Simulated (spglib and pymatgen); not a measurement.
```cif
data_Cu8O16Y4
_chemical_formula_sum 'Y4 Cu8 O16'
_space_group_name_H-M_alt 'C2/c'
_space_group_IT_number 15
_space_group_name_Hall '-C 2yc'
_cell_length_a 7.85013
_cell_length_b 9.56212
_cell_length_c 5.59697
_cell_angle_alpha 90.000
_cell_angle_beta 133.714
_cell_angle_gamma 90.000
loop_
_atom_site_label
_atom_site_type_symbol
_atom_site_symmetry_multiplicity
_atom_site_Wyckoff_symbol
_atom_site_fract_x
_atom_site_fract_y
_atom_site_fract_z
_atom_site_occupancy
Y1 Y 4 e 0.00000 0.12480 0.25000 1
Cu1 Cu 4 c 0.25000 0.25000 0.00000 1
Cu2 Cu 4 b 0.00000 0.50000 0.00000 1
O1 O 8 f 0.15326 0.32145 0.19521 1
O2 O 8 f 0.21013 0.07472 0.09927 1
```

List the strongest reflections for Cu Kα radiation (λ = 1.54184 Å).

Simulated powder pattern, Cu Kα, λ = 1.54184 Å (kinematic, ideal powder, no thermal factors, no anomalous dispersion; the 30 strongest lines at most, above 1 %, up to 2θ = 90°):

```json
[
 {"2θ (°)": "28.91", "d (Å)": "3.088", "I/Imax (%)": "41", "hkl": "(021)"},
 {"2θ (°)": "29.44", "d (Å)": "3.034", "I/Imax (%)": "41", "hkl": "(-2 2 1)"},
 {"2θ (°)": "32.21", "d (Å)": "2.779", "I/Imax (%)": "60", "hkl": "(130)"},
 {"2θ (°)": "32.33", "d (Å)": "2.769", "I/Imax (%)": "56", "hkl": "(-1 3 1)"},
 {"2θ (°)": "36.30", "d (Å)": "2.475", "I/Imax (%)": "100", "hkl": "(111)"},
 {"2θ (°)": "36.61", "d (Å)": "2.455", "I/Imax (%)": "37", "hkl": "(-1 1 2)"},
 {"2θ (°)": "36.84", "d (Å)": "2.440", "I/Imax (%)": "54", "hkl": "(220)"},
 {"2θ (°)": "37.17", "d (Å)": "2.419", "I/Imax (%)": "36", "hkl": "(-3 1 1)"},
 {"2θ (°)": "37.24", "d (Å)": "2.414", "I/Imax (%)": "49", "hkl": "(-2 2 2)"},
 {"2θ (°)": "37.47", "d (Å)": "2.400", "I/Imax (%)": "93", "hkl": "(-3 1 2)"},
 {"2θ (°)": "49.89", "d (Å)": "1.828", "I/Imax (%)": "8.8", "hkl": "(240)"},
 {"2θ (°)": "50.20", "d (Å)": "1.817", "I/Imax (%)": "9.2", "hkl": "(-2 4 2)"},
 {"2θ (°)": "50.35", "d (Å)": "1.812", "I/Imax (%)": "30", "hkl": "(150)"},
 {"2θ (°)": "50.43", "d (Å)": "1.810", "I/Imax (%)": "30", "hkl": "(-1 5 1)"},
 {"2θ (°)": "54.82", "d (Å)": "1.674", "I/Imax (%)": "17", "hkl": "(-2 2 3)"},
 {"2θ (°)": "55.18", "d (Å)": "1.664", "I/Imax (%)": "15", "hkl": "(-4 2 1)"},
 {"2θ (°)": "56.58", "d (Å)": "1.627", "I/Imax (%)": "24", "hkl": "(330)"},
 {"2θ (°)": "57.24", "d (Å)": "1.610", "I/Imax (%)": "23", "hkl": "(-3 3 3)"},
 {"2θ (°)": "58.91", "d (Å)": "1.568", "I/Imax (%)": "16", "hkl": "(112)"},
 {"2θ (°)": "59.26", "d (Å)": "1.559", "I/Imax (%)": "11", "hkl": "(-1 1 3)"},
 {"2θ (°)": "59.90", "d (Å)": "1.544", "I/Imax (%)": "40", "hkl": "(042)"},
 {"2θ (°)": "60.71", "d (Å)": "1.525", "I/Imax (%)": "8.8", "hkl": "(-5 1 2)"},
 {"2θ (°)": "61.06", "d (Å)": "1.518", "I/Imax (%)": "14", "hkl": "(-5 1 3)"},
 {"2θ (°)": "61.10", "d (Å)": "1.517", "I/Imax (%)": "38", "hkl": "(-4 4 2)"},
 {"2θ (°)": "65.84", "d (Å)": "1.419", "I/Imax (%)": "14", "hkl": "(400)"},
 {"2θ (°)": "66.90", "d (Å)": "1.399", "I/Imax (%)": "12", "hkl": "(-4 0 4)"},
 {"2θ (°)": "67.40", "d (Å)": "1.389", "I/Imax (%)": "11", "hkl": "(260)"},
 {"2θ (°)": "67.66", "d (Å)": "1.385", "I/Imax (%)": "12", "hkl": "(-2 6 2)"},
 {"2θ (°)": "77.83", "d (Å)": "1.227", "I/Imax (%)": "8.9", "hkl": "(-2 2 4)"},
 {"2θ (°)": "79.21", "d (Å)": "1.209", "I/Imax (%)": "8.3", "hkl": "(-6 2 2)"}
]
```

Coordinates from mp-22618 of the Materials Project (computed, not measured). By spglib and pymatgen, symprec 0.01 Å.
